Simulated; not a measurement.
# Hyperfine shifts in Li2MnPCO7 from spin-polarised DFT

How far does Mn shift the 7Li, 31P and 13C resonances of Li2MnPCO7 at 320 K?

Method: DFT, PBEsol+U, plane-wave PAW, default files (PAW set soft_2), collinear spin, scalar-relativistic.

## 1. The structure

Symmetry: P2_1/m, No. 11, monoclinic system. Conventional cell: a = 5.177 Å, b = 6.296 Å, c = 8.581 Å, α = 90.00°, β = 92.26°, γ = 90.00°. Nearest to Mn lie 6 O at 1.91 to 2.32 Å. Nearest to P lie 4 O at 1.54 to 1.57 Å. Nearest to O lie 1 P at 1.55 Å and 1 Mn at 1.94 Å and 1 Li at 2.39 Å. Nearest to O lie 1 C at 1.26 Å and 2 Li at 2.01 Å. Nearest to O lie 1 P at 1.57 Å and 1 Mn at 1.91 Å. Nearest to O lie 1 P at 1.54 Å and 2 Li at 2.17 Å and 1 Mn at 2.20 Å. Farther neighbours and most contacts between anions are not listed.

The cell is a computed entry of the Materials Project; it need not be the form that is stable at ambient conditions. The atoms were relaxed beforehand at this level of theory at fixed cell, with all moments parallel.

## 2. The ferromagnetic state

With all Mn moments parallel, the spin density at each nucleus is that of the fully magnetised paramagnet. A Hubbard U holds the open shell closer to the ion than the plain functional does, which changes how much spin reaches the ligands.

input.yaml

```yaml
crystal:
  lattice:
    - [5.1773872761, 0.0, 0.0]
    - [0.0, 6.295715, 0.0]
    - [-0.3384516166, 0.0, 8.5744545301]
  atoms:
    - { symbol: Mn, position: [0.7277508568, 0.75, 0.3531383174], spin: 4.0 }
    - { symbol: Mn, position: [0.2722491432, 0.25, 0.6468616826], spin: 4.0 }
    - { symbol: P, position: [0.7913034735, 0.25, 0.4337177791] }
    - { symbol: P, position: [0.2086965265, 0.75, 0.5662822209] }
    - { symbol: O, position: [0.3040322221, 0.944160491, 0.6624818913] }
    - { symbol: O, position: [0.3040322221, 0.555839509, 0.6624818913] }
    - { symbol: O, position: [0.6959677779, 0.444160491, 0.3375181087] }
    - { symbol: O, position: [0.6959677779, 0.055839509, 0.3375181087] }
    - { symbol: O, position: [0.7630823185, 0.75, 0.9113281041] }
    - { symbol: O, position: [0.2369176815, 0.25, 0.0886718959] }
    - { symbol: O, position: [0.0943491381, 0.25, 0.4470343713] }
    - { symbol: O, position: [0.9056508619, 0.75, 0.5529656287] }
    - { symbol: O, position: [0.3123520269, 0.75, 0.4005416381] }
    - { symbol: O, position: [0.6876479731, 0.25, 0.5994583619] }
    - { symbol: O, position: [0.5679962204, 0.75, 0.1402825017] }
    - { symbol: O, position: [0.4320037796, 0.25, 0.8597174983] }
    - { symbol: O, position: [0.9924340182, 0.75, 0.1418961469] }
    - { symbol: O, position: [0.0075659818, 0.25, 0.8581038531] }
    - { symbol: C, position: [0.7809020028, 0.75, 0.0582133391] }
    - { symbol: C, position: [0.2190979972, 0.25, 0.9417866609] }
    - { symbol: Li, position: [0.2857580075, 0.5192301136, 0.2127956319] }
    - { symbol: Li, position: [0.7142419925, 0.4807698864, 0.7872043681] }
    - { symbol: Li, position: [0.7142419925, 0.0192301136, 0.7872043681] }
    - { symbol: Li, position: [0.2857580075, 0.9807698864, 0.2127956319] }
magnetization:
  spin_polarized: true
kpoints:
  mp_grid: { grid: [5, 4, 3] }
scf:
  lower_state_search: "off"
  occupations: { method: fermi_dirac, width: 0.02 }
hamiltonian:
  xc: pbesol
  hubbard: [{ species: Mn, l: d, u_eff: 3.9 }]
output:
  efg:
    contact_densities: true
    quadrupole_moments_barn: { Mn: 0.33, O: -0.02558, Li: -0.0401 }
  forces: false
  write_density: true
  write_potential: true
  elf: true
  volumetric_format: npy
```

Launch:

```
dft run input.yaml --threads 8 --pin off --max-ram 16384MiB --backend cpu --events-out ev --progress --plain --runs-dir out
```

Numbers of over 12 decimals in the logs are rounded to 6 here.

The log of the run:

```text
[a pick of lines, long numbers rounded; other set-up, energy and force rows are left out]
Functional definition: PBEsol
Crystal: 24 atoms, lattice volume = 279.487 Å³
Basis set: ecut = 420 eV, 5483 PW (Γ)
Symmetry: 4 space group operations
Magnetic group: BNS 11.50 (UNI 57), of the structure as read, at distance tolerance 6.5e-5 Å
k-points: 24 of 60
Functional: x = pbesol(κ = 0.804, μ = 0.123457), c = pbesol(β = 0.046)
SCF iter   1: F=—  HF=-18426.419823 eV  |F-HF|=—  |Δ(HF+E_count)|=         —  Δρ=2.98e-1 (↑1.25e-1 ↓2.98e-1)  dr2=7.64e2  dr2_m=2.33e1  M=2.596 μB ∫|m|=2.615 μB  β_m=0.30  ethr=3.10e-3  ⟨swp⟩=6.7  Hψ=21503  notcnv=0  defer=219
preconditioner: auto → Kerker (q_TF=auto, 2.443 Å⁻¹)  [metal: Δε(μ)=0.004 eV  Ē_g=15.529 eV  σ=0.020 eV  W_gap=0.04  n_scr=66 (ndim 8)  ℏωp=24.3 eV  f_vac=0.055  D(μ)=17.94/eV (n_scr^D=194)]
SCF iter   2: F=—  HF=-18395.616642 eV  |F-HF|=—  |Δ(HF+E_count)|=    3.08e1  Δρ=8.66e-2 (↑8.66e-2 ↓8.09e-2)  dr2=5.20e1  dr2_m=8.91e-1  M=8.000 μB ∫|m|=8.449 μB  β_m=0.30  ethr=3.10e-3  ⟨swp⟩=5.5  Hψ=13630  notcnv=0  defer=934
preconditioner: auto → Resta (q_TF=auto, 2.443 Å⁻¹)  ε∞=3.3  [insulator: Δε(μ)=0.908 eV  Ē_g=16.181 eV  σ=0.020 eV  W_gap=1.00  n_scr=66 (ndim 8)  ℏωp=24.3 eV  f_vac=0.039  D(μ)=0.00/eV (n_scr^D=0)  ε∞_Penn≈3.3]
SCF iter   3: F=—  HF=-18385.488643 eV  |F-HF|=—  |Δ(HF+E_count)|=    1.01e1  Δρ=4.87e-2 (↑4.23e-2 ↓4.87e-2)  dr2=1.51e1  dr2_m=5.17e-1  M=8.000 μB ∫|m|=8.574 μB  β_m=0.30  ethr=3.10e-3  ⟨swp⟩=4.1  Hψ=9949  notcnv=0  defer=961
SCF iter   4: F=—  HF=-18383.047435 eV  |F-HF|=—  |Δ(HF+E_count)|=    2.44e0  Δρ=2.56e-2 (↑2.00e-2 ↓2.56e-2)  dr2=3.06e0  dr2_m=4.62e-1  M=8.000 μB ∫|m|=8.713 μB  β_m=0.39  ethr=3.10e-3  ⟨swp⟩=3.4  Hψ=9654  notcnv=0  defer=943
SCF iter   5: F=—  HF=-18383.174863 eV  |F-HF|=—  |Δ(HF+E_count)|=   1.27e-1  Δρ=1.42e-2 (↑1.02e-2 ↓1.42e-2)  dr2=8.32e-1  dr2_m=1.45e-1  M=8.000 μB ∫|m|=8.754 μB  β_m=0.57  ethr=2.13e-3  ⟨swp⟩=2.8  Hψ=7452  notcnv=0  defer=937
SCF iter   6: F=—  HF=-18383.421009 eV  |F-HF|=—  |Δ(HF+E_count)|=   2.46e-1  Δρ=4.14e-3 (↑4.14e-3 ↓3.57e-3)  dr2=1.54e-1  dr2_m=5.71e-3  M=8.000 μB ∫|m|=8.777 μB  β_m=0.56  ethr=5.78e-4  ⟨swp⟩=3.3  Hψ=8111  notcnv=0  defer=937
SCF iter   7: F=—  HF=-18383.408488 eV  |F-HF|=—  |Δ(HF+E_count)|=   1.25e-2  Δρ=1.57e-3 (↑1.57e-3 ↓1.15e-3)  dr2=2.40e-2  dr2_m=6.99e-4  M=8.000 μB ∫|m|=8.763 μB  β_m=0.67  ethr=1.07e-4  ⟨swp⟩=2.8  Hψ=7717  notcnv=0  defer=938
SCF iter   8: F=—  HF=-18383.420985 eV  |F-HF|=—  |Δ(HF+E_count)|=   1.25e-2  Δρ=6.14e-4 (↑5.59e-4 ↓6.14e-4)  dr2=5.26e-3  dr2_m=5.24e-5  M=8.000 μB ∫|m|=8.757 μB  β_m=0.84  ethr=1.67e-5  ⟨swp⟩=3.1  Hψ=7665  notcnv=0  defer=938
SCF iter   9: F=—  HF=-18383.426603 eV  |F-HF|=—  |Δ(HF+E_count)|=   5.62e-3  Δρ=6.22e-4 (↑6.22e-4 ↓5.15e-4)  dr2=3.20e-3  dr2_m=3.16e-5  M=8.000 μB ∫|m|=8.749 μB  β_m=0.73  ethr=3.65e-6  ⟨swp⟩=2.8  Hψ=7329  notcnv=0  defer=938
SCF iter  10: F=—  HF=-18383.427130 eV  |F-HF|=—  |Δ(HF+E_count)|=   5.27e-4  Δρ=1.47e-4 (↑1.47e-4 ↓1.17e-4)  dr2=1.56e-4  dr2_m=5.48e-6  M=8.000 μB ∫|m|=8.747 μB  β_m=0.71  ethr=2.22e-6  ⟨swp⟩=2.3  Hψ=7178  notcnv=0  defer=938
SCF iter  11: F=—  HF=-18383.427286 eV  |F-HF|=—  |Δ(HF+E_count)|=   1.56e-4  Δρ=8.97e-5 (↑8.97e-5 ↓4.62e-5)  dr2=3.99e-5  dr2_m=2.48e-6  M=8.000 μB ∫|m|=8.745 μB  β_m=0.76  ethr=1.08e-7  ⟨swp⟩=2.8  Hψ=7131  notcnv=0  defer=938
SCF iter  12: F=—  HF=-18383.427268 eV  |F-HF|=—  |Δ(HF+E_count)|=   1.80e-5  Δρ=3.87e-5 (↑3.87e-5 ↓3.00e-5)  dr2=1.09e-5  dr2_m=2.56e-7  M=8.000 μB ∫|m|=8.745 μB  β_m=0.82  ethr=2.77e-8  ⟨swp⟩=2.0  Hψ=6253  notcnv=0  defer=938
SCF iter  13: F=—  HF=-18383.427281 eV  |F-HF|=—  |Δ(HF+E_count)|=   1.30e-5  Δρ=1.69e-5 (↑1.69e-5 ↓1.12e-5)  dr2=1.85e-6  dr2_m=5.42e-8  M=8.000 μB ∫|m|=8.745 μB  β_m=0.82  ethr=7.57e-9  ⟨swp⟩=2.3  Hψ=6242  notcnv=0  defer=938
SCF iter  14: F=—  HF=-18383.427283 eV  |F-HF|=—  |Δ(HF+E_count)|=   1.49e-6  Δρ=5.37e-6 (↑5.31e-6 ↓5.37e-6)  dr2=2.80e-7  dr2_m=1.91e-9  M=8.000 μB ∫|m|=8.745 μB  β_m=0.79  ethr=1.28e-9  ⟨swp⟩=2.5  Hψ=7324  notcnv=0  defer=938
iter 15 met the thresholds in force, and the SCF goes on: an eigenvalue changes by 0.21 meV, over its tolerance of 0.07 meV (output.eigenvalues, Limitations)
SCF iter  15: F=-18383.427283 eV  HF=-18383.427283 eV  |F-HF|=4.37e-11  |Δ(HF+E_count)|=   1.26e-7  Δρ=2.29e-6 (↑2.29e-6 ↓1.85e-6)  dr2=4.16e-8  dr2_m=6.30e-10  M=8.000 μB ∫|m|=8.745 μB  β_m=0.78  ethr=6.94e-11  ⟨swp⟩=17.3  Hψ=27099  notcnv=0
iter 16 met the thresholds in force, and the SCF goes on: an eigenvalue changes by 0.16 meV, over its tolerance of 0.07 meV (output.eigenvalues, Limitations)
SCF iter  16: F=-18383.427283 eV  HF=-18383.427283 eV  |F-HF|=1.14e-8  |Δ(HF+E_count)|=   2.12e-8  Δρ=1.69e-6 (↑1.69e-6 ↓1.36e-6)  dr2=2.06e-8  dr2_m=3.49e-10  M=8.000 μB ∫|m|=8.745 μB  β_m=1.00  ethr=2.89e-11  ⟨swp⟩=1.4  Hψ=12387  notcnv=0
SCF iter  17: F=-18383.427283 eV  HF=-18383.427283 eV  |F-HF|=1.88e-7  |Δ(HF+E_count)|=   4.45e-8  Δρ=5.03e-6 (↑5.03e-6 ↓3.77e-6)  dr2=1.99e-7  dr2_m=2.94e-9  M=8.000 μB ∫|m|=8.745 μB  β_m=1.00  ethr=1.43e-11  ⟨swp⟩=3.0  Hψ=9358  notcnv=0  κ⁻¹=1.0e0(r=1)
[...]
atom   6  O  V_zz =    +9.817001   η = 0.3921   by run symmetry: allowed   C_q = -6.0720 MHz
            electrostatic potential = -618.430422 V   contact ρ = 2142.425862 e/Å³   contact ρ_s (e/Å³): all electrons +0.068370, valence +0.032122
  atom   7  O  V_zz =    +9.817001   η = 0.3921   by run symmetry: allowed   C_q = -6.0720 MHz
            electrostatic potential = -618.430422 V   contact ρ = 2142.425862 e/Å³   contact ρ_s (e/Å³): all electrons +0.068370, valence +0.032122
  atom   8  O  V_zz =    +9.817001   η = 0.3921   by run symmetry: allowed   C_q = -6.0720 MHz
            electrostatic potential = -618.430422 V   contact ρ = 2142.425862 e/Å³   contact ρ_s (e/Å³): all electrons +0.068370, valence +0.032122
  atom   9  O  V_zz =   -12.530517   η = 0.7735   by run symmetry: allowed   C_q = +7.7504 MHz
            electrostatic potential = -618.576233 V   contact ρ = 2142.336777 e/Å³   contact ρ_s (e/Å³): all electrons -0.004665, valence -0.023704
  atom  10  O  V_zz =   -12.530517   η = 0.7735   by run symmetry: allowed   C_q = +7.7504 MHz
            electrostatic potential = -618.576233 V   contact ρ = 2142.336777 e/Å³   contact ρ_s (e/Å³): all electrons -0.004665, valence -0.023704
  atom  11  O  V_zz =    +8.997802   η = 0.6529   by run symmetry: allowed   C_q = -5.5653 MHz
            electrostatic potential = -618.185533 V   contact ρ = 2142.910218 e/Å³   contact ρ_s (e/Å³): all electrons +0.005014, valence -0.013404
  atom  12  O  V_zz =    +8.997802   η = 0.6529   by run symmetry: allowed   C_q = -5.5653 MHz
            electrostatic potential = -618.185533 V   contact ρ = 2142.910218 e/Å³   contact ρ_s (e/Å³): all electrons +0.005014, valence -0.013404
  atom  13  O  V_zz =    +8.270182   η = 0.2731   by run symmetry: allowed   C_q = -5.1153 MHz
            electrostatic potential = -618.663533 V   contact ρ = 2142.690135 e/Å³   contact ρ_s (e/Å³): all electrons +0.551293, valence +0.611294
  atom  14  O  V_zz =    +8.270182   η = 0.2731   by run symmetry: allowed   C_q = -5.1153 MHz
            electrostatic potential = -618.663533 V   contact ρ = 2142.690135 e/Å³   contact ρ_s (e/Å³): all electrons +0.551293, valence +0.611294
  atom  15  O  V_zz =   +10.385013   η = 0.1975   by run symmetry: allowed   C_q = -6.4234 MHz
            electrostatic potential = -617.864721 V   contact ρ = 2143.404124 e/Å³   contact ρ_s (e/Å³): all electrons +0.116130, valence -0.005575
  atom  16  O  V_zz =   +10.385013   η = 0.1975   by run symmetry: allowed   C_q = -6.4234 MHz
            electrostatic potential = -617.864721 V   contact ρ = 2143.404124 e/Å³   contact ρ_s (e/Å³): all electrons +0.116130, valence -0.005575
  atom  17  O  V_zz =   +10.773363   η = 0.8135   by run symmetry: allowed   C_q = -6.6636 MHz
            electrostatic potential = -618.444493 V   contact ρ = 2143.034694 e/Å³   contact ρ_s (e/Å³): all electrons +0.271180, valence +0.330607
  atom  18  O  V_zz =   +10.773363   η = 0.8135   by run symmetry: allowed   C_q = -6.6636 MHz
            electrostatic potential = -618.444493 V   contact ρ = 2143.034694 e/Å³   contact ρ_s (e/Å³): all electrons +0.271180, valence +0.330607
  atom  19  C  V_zz =    +2.563989   η = 0.4632   by run symmetry: allowed
            electrostatic potential = -407.432952 V   contact ρ = 860.108289 e/Å³   contact ρ_s (e/Å³): all electrons +0.057284, valence +0.063003
  atom  20  C  V_zz =    +2.563989   η = 0.4632   by run symmetry: allowed
            electrostatic potential = -407.432952 V   contact ρ = 860.108289 e/Å³   contact ρ_s (e/Å³): all electrons +0.057284, valence +0.063003
  atom  21  Li V_zz =    -0.133467   η = 0.7360   by run symmetry: allowed   C_q = +0.1294 MHz
            electrostatic potential = -166.239363 V   contact ρ = 92.817748 e/Å³   contact ρ_s (e/Å³): all electrons +0.001917, valence +0.001853
  atom  22  Li V_zz =    -0.133467   η = 0.7360   by run symmetry: allowed   C_q = +0.1294 MHz
            electrostatic potential = -166.239363 V   contact ρ = 92.817748 e/Å³   contact ρ_s (e/Å³): all electrons +0.001917, valence +0.001853
  atom  23  Li V_zz =    -0.133467   η = 0.7360   by run symmetry: allowed   C_q = +0.1294 MHz
            electrostatic potential = -166.239363 V   contact ρ = 92.817748 e/Å³   contact ρ_s (e/Å³): all electrons +0.001917, valence +0.001853
  atom  24  Li V_zz =    -0.133467   η = 0.7360   by run symmetry: allowed   C_q = +0.1294 MHz
            electrostatic potential = -166.239363 V   contact ρ = 92.817748 e/Å³   contact ρ_s (e/Å³): all electrons +0.001917, valence +0.001853
--- Band table (eV; the first three rows and the last of 48) ---
  k-point 0 ↑: bands = ["-77.6093", "-77.6093", "-46.5712", "-46.5712", "-46.4850", "-46.4849", "-46.2498", "-46.2497", "-39.5688", "-39.5688", "-39.5606", "-39.5606", "-18.3520", "-18.3049", "-17.2824", "-17.0043", "-15.4108", "-15.3572", "-14.9976", "-14.9737", "-14.8054", "-14.7004", "-14.5817", "-14.5411", "-14.5201", "-14.4761", "-5.5643", "-4.9420", "-4.7265", "-4.4234", "-3.3338", "-3.2956", "-3.1137", "-2.986 [...]
  k-point 1 ↑: bands = ["-77.6093", "-77.6093", "-46.5712", "-46.5712", "-46.4850", "-46.4849", "-46.2498", "-46.2497", "-39.5689", "-39.5688", "-39.5606", "-39.5605", "-18.3479", "-18.3081", "-17.2860", "-17.0034", "-15.3975", "-15.3675", "-15.0089", "-14.9568", "-14.8096", "-14.7004", "-14.5833", "-14.5410", "-14.5211", "-14.4762", "-5.5642", "-4.9218", "-4.7171", "-4.4407", "-3.3439", "-3.2375", "-3.1166", "-3.085 [...]
  k-point 2 ↑: bands = ["-77.6093", "-77.6093", "-46.5712", "-46.5712", "-46.4850", "-46.4849", "-46.2498", "-46.2497", "-39.5682", "-39.5682", "-39.5612", "-39.5612", "-18.3442", "-18.3110", "-17.2279", "-17.0261", "-15.4090", "-15.3673", "-15.0000", "-14.9750", "-14.8054", "-14.7025", "-14.5830", "-14.5442", "-14.5376", "-14.5238", "-5.3834", "-4.9455", "-4.6022", "-4.3957", "-3.3421", "-3.1357", "-3.0916", "-3.041 [...]
  k-point 23 ↓: bands = ["-73.3142", "-73.3142", "-42.6340", "-42.6340", "-42.3990", "-42.3990", "-41.6438", "-41.6438", "-39.5668", "-39.5668", "-39.5615", "-39.5615", "-18.3081", "-18.3081", "-17.0527", "-17.0527", "-15.3911", "-15.3911", "-15.0464", "-15.0464", "-14.7942", "-14.7942", "-14.5978", "-14.5978", "-14.4116", "-14.4116", "-4.6625", "-4.6625", "-4.3175", "-4.3175", "-3.1383", "-3.1383", "-2.5296", "-2.52 [...]
Occupation matrices written to <dir>
[key lines of the parts left out:]
SCF converged after 18 iterations
Magnetization: 8.0000 μB (76.0000 up, 68.0000 down)
Free energy (F): -18383.427283 eV
Fermi energy:    4.227319 eV
```

Elapsed: 40 s, on 8 threads of Arm Neoverse V1, shared host; peak memory 2.4 GiB.

The cell holds 8.00 μB on 2 Mn, so S = 2.00. The contact field is B = (2μ₀/3) μB ρ_s, 7.769 T for 1 e/Å³, and A_iso = γB/(2πS) sums over all ions. The valence part leaves out the polarisation of the shells that the files keep in the core (H has none; for Li and Na most or all inner electrons count as valence):

| site | atom | atoms in cell | links to Mn | field (T) | valence part (T) | A_iso (MHz) |
| --- | --- | --- | --- | --- | --- | --- |
| Li | 21 | 4 | 2 Mn through links of 84 to 90° (3) and 102° (1) | 0.0149 | 0.0144 | 0.123 |
| P | 3 | 2 | 4 Mn through links of 121 to 123° (2) and 136° (2) | 3.10 | 3.04 | 26.8 |
| C | 19 | 2 | 1 Mn through links of 85° (1) and 99° (1) | 0.445 | 0.489 | 2.38 |
| O(1) | 5 | 4 | bonded to 1 Mn at 1.94 Å | 0.531 | 0.250 | -1.53 |
| O(2) | 9 | 2 | no Mn within 3.2 Å | -0.0362 | -0.184 | 0.105 |
| O(3) | 11 | 2 | bonded to 1 Mn at 1.91 Å | 0.0390 | -0.104 | -0.112 |
| O(4) | 13 | 2 | bonded to 1 Mn at 2.20 Å | 4.28 | 4.75 | -12.4 |
| O(5) | 15 | 2 | bonded to 1 Mn at 1.98 Å | 0.902 | -0.0433 | -2.60 |
| O(6) | 17 | 2 | bonded to 1 Mn at 2.32 Å | 2.11 | 2.57 | -6.08 |

Spin density in the ac plane at fractional y = 0.250, with atoms of Mn and P and O and C within 0.2 Å of it.

Values in e/Å³, 23 rows by 14 columns, each cell a mean:
```
 0.0  0.0  0.0  0.0  0.0  0.0  0.0  0.0  0.0  0.0  0.0  0.0  0.0  0.0
 0.0  0.0  0.0  0.0  0.0  0.0 -0.1  0.0  0.0  0.0  0.0  0.0  0.0  0.0
 0.0  0.0  0.0  0.0  0.0  0.0 -0.1 -0.1  0.0  0.0  0.0  0.0  0.0  0.0
 0.1  0.0  0.0  0.0  0.0 -0.1 -0.1  0.0  0.0  0.0  0.0  0.0  0.0  0.0
 0.0  0.0  0.0  0.0  0.0 -0.1 -0.1  0.0  0.0  0.0  0.0  0.0  0.0  0.0
 0.0  0.0  0.1  0.2  0.2  0.1  0.0  0.0  0.0  0.0  0.0  0.0  0.0  0.0
 0.0  0.1  0.5  1.6  1.3  0.4  0.1  0.0  0.0  0.0  0.0  0.0  0.0  0.0
 0.0  0.2  1.5  5.3  5.6  1.8  0.3  0.0  0.0  0.0  0.0  0.0  0.0  0.0
 0.0  0.2  1.1  3.7  4.7  1.6  0.2  0.0  0.0  0.1  0.0  0.0  0.0  0.0
 0.0  0.1  0.2  0.6  1.0  0.5  0.1  0.0  0.0  0.1  0.0  0.0  0.0  0.0
 0.0  0.0  0.0  0.1  0.1  0.1  0.0  0.0  0.0  0.0  0.0  0.0  0.0  0.0
 0.0 -0.1 -0.1  0.0  0.0  0.0  0.0  0.0  0.0  0.0  0.0  0.0  0.0  0.0
 0.0  0.0  0.0  0.0  0.0  0.0  0.0  0.0  0.0  0.0  0.0  0.0  0.0  0.0
 0.0  0.0  0.0  0.0  0.0  0.0  0.0  0.0  0.0  0.0  0.0  0.0  0.0  0.0
 0.0  0.0  0.0  0.0  0.0  0.0  0.0  0.0  0.0  0.0  0.0  0.0  0.0  0.0
 0.0  0.0  0.0  0.0  0.0  0.0  0.0  0.0  0.0  0.0  0.0  0.0  0.0  0.0
 0.0  0.0  0.0  0.0  0.0  0.0  0.0  0.0  0.0  0.0  0.0  0.0  0.0  0.0
 0.0  0.0  0.0  0.0  0.0  0.0  0.0  0.0  0.0  0.0  0.0  0.0  0.0  0.0
 0.0  0.0  0.0  0.0  0.0  0.0  0.0  0.0  0.0  0.0  0.0  0.0  0.0  0.0
 0.0  0.0  0.0  0.0  0.0  0.0  0.0  0.0  0.0  0.0  0.0  0.0  0.0  0.0
 0.0  0.0  0.0  0.0  0.0  0.0  0.0  0.0  0.0  0.0  0.0  0.0  0.0  0.0
 0.0  0.0  0.0  0.0  0.0  0.0  0.0  0.0  0.0  0.0  0.0  0.0  0.0  0.0
 0.0  0.0  0.0  0.0  0.0  0.0  0.0  0.0  0.0  0.0  0.0  0.0  0.0  0.0
```
Columns run along a (5.2 Å), rows up along c (8.6 Å). Atoms in or near the plane, at fractional coordinates: Mn at (0.27, 0.65), P at (0.79, 0.43), O at (0.24, 0.09), O at (0.09, 0.45), O at (0.69, 0.60), O at (0.43, 0.86), O at (0.01, 0.86), C at (0.22, 0.94).

[end of part 1 of 2]

[Logs are printed without paths, hosts, clocks, repeated set-up lines and the standing remarks that a program may print on its own settings, such as how far it seeks lower states.]

[Hosts, paths, dates, database ids (printed as entryN), source tags and the programs' standing remarks are cut or masked in the printed files.]
